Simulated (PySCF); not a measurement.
B3LYP has the VWN-RPA correlation part, as in Gaussian. Excitations are Tamm–Dancoff values on a coarser integration grid. The basis has no diffuse functions, so Rydberg states are missing or too high.

**C3H10SSi, SMILES `C[Si](S)(C)C` (C–Si–S–H torsion 180°) (charge 0, multiplicity 1)**

All values below come from PySCF with B3LYP-D3(BJ)/def2-TZVP.

| Quantity | Value |
|---|---|
| HOMO | -6.78 eV |
| dipole moment | 1.79 D |
| LUMO | 0.20 eV |
| HOMO–LUMO gap | 6.98 eV |
| S1 excitation (TDA) | 5.84 eV |
| S1 oscillator strength | 0.003 |
| brightest of the four lowest singlets (TDA) | 6.73 eV |
| T1 excitation (TDA) | 5.39 eV |
| S1–T1 gap (TDA) | 0.45 eV |
| total energy | -808.2318 Ha |
| cost | around 90 core-seconds (rough) |

```xyz
15

C     -0.3019    -1.7522     0.6327
Si     0.0079     0.0532     0.2487
C     -1.4176     0.7890    -0.7185
C      1.6054     0.2732    -0.7047
S      0.1611     1.0030     2.1914
H     -0.3953    -2.3243    -0.2936
H      0.5190    -2.1802     1.2109
H     -1.2234    -1.8829     1.2029
H     -1.5194     0.2953    -1.6889
H     -2.3573     0.6749    -0.1760
H     -1.2623     1.8545    -0.9006
H      2.4492    -0.1453    -0.1540
H      1.5463    -0.2278    -1.6748
H      1.8138     1.3296    -0.8865
H      0.3744     2.2401     1.7111
```
Charge 0, spin multiplicity 1.
